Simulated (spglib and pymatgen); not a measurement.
# InAg$_{3}$(PO$_{4}$)$_{2}$ in C2/m

```cif
data_Ag6In2O16P4
_chemical_formula_sum 'In2 Ag6 P4 O16'
_space_group_name_H-M_alt 'C2/m'
_space_group_IT_number 12
_space_group_name_Hall '-C 2y'
_cell_length_a 8.84059
_cell_length_b 5.60995
_cell_length_c 7.45724
_cell_angle_alpha 90.000
_cell_angle_beta 94.192
_cell_angle_gamma 90.000
loop_
_atom_site_label
_atom_site_type_symbol
_atom_site_symmetry_multiplicity
_atom_site_Wyckoff_symbol
_atom_site_fract_x
_atom_site_fract_y
_atom_site_fract_z
_atom_site_occupancy
In1 In 2 a 0.00000 0.00000 0.00000 1
Ag1 Ag 4 i 0.33166 0.00000 0.32069 1
Ag2 Ag 2 c 0.50000 0.50000 0.50000 1
P1 P 4 i 0.16131 0.50000 0.20950 1
O1 O 4 i 0.24406 0.00000 0.60709 1
O2 O 4 i 0.26264 0.50000 0.05042 1
O3 O 8 j 0.05451 0.27523 0.20338 1
```

**Question.** Describe the stacking of atomic layers parallel to (010) and the surface mesh of an ideal cut.

**Answer.** Surface mesh 7.457 Å × 8.841 Å, angle 94.2°, area 65.75 Å². The stacking repeats (up to a lateral shift) every 2.805 Å. Layers (atoms within 0.1 Å grouped), per mesh:

```
layer  height (Å)         atoms  gap to next (Å)
-----  ----------  ------------  ---------------
1            0.00            O2             0.28
2            0.28            O2             1.26
3            1.54  Ag3 In O4 P2             1.26
```

Coordinates from mp-555746 of the Materials Project (computed, not measured). Worked out with spglib and pymatgen to 0.01 Å.
